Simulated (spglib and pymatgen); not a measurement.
# Yb$_{2}$AlGe$_{3}$ in Pnma

Space group Pnma (No. 62); a = 6.9282 Å, b = 4.1965 Å, c = 18.3260 Å, α = β = γ = 90.00°

```csv
atom,site,symmetry,x,y,z
Yb,4c,.m.,0.1655,0.2500,0.9201
Yb,4c,.m.,0.1866,0.2500,0.7011
Al,4c,.m.,0.4634,0.2500,0.0613
Ge,4c,.m.,0.2423,0.2500,0.5363
Ge,4c,.m.,0.4964,0.2500,0.3158
Ge,4c,.m.,0.1322,0.2500,0.3116
```

Question: List all atoms of the conventional cell.

Answer: 24 atoms, in fractional coordinates:

```
atom       x       y       z
----  ------  ------  ------
Yb    0.1655  0.2500  0.9201
Yb    0.3345  0.7500  0.4201
Yb    0.6655  0.2500  0.5799
Yb    0.8345  0.7500  0.0799
Yb    0.1866  0.2500  0.7011
Yb    0.3134  0.7500  0.2011
Yb    0.6866  0.2500  0.7989
Yb    0.8134  0.7500  0.2989
Al    0.0366  0.7500  0.5613
Al    0.4634  0.2500  0.0613
Al    0.5366  0.7500  0.9387
Al    0.9634  0.2500  0.4387
Ge    0.2423  0.2500  0.5363
Ge    0.2577  0.7500  0.0363
Ge    0.7423  0.2500  0.9637
Ge    0.7577  0.7500  0.4637
Ge    0.0036  0.7500  0.8158
Ge    0.4964  0.2500  0.3158
Ge    0.5036  0.7500  0.6842
Ge    0.9964  0.2500  0.1842
Ge    0.1322  0.2500  0.3116
Ge    0.3678  0.7500  0.8116
Ge    0.6322  0.2500  0.1884
Ge    0.8678  0.7500  0.6884
```

Coordinates from mp-864676 of the Materials Project (computed, not measured). Worked out with spglib and pymatgen to 0.01 Å.
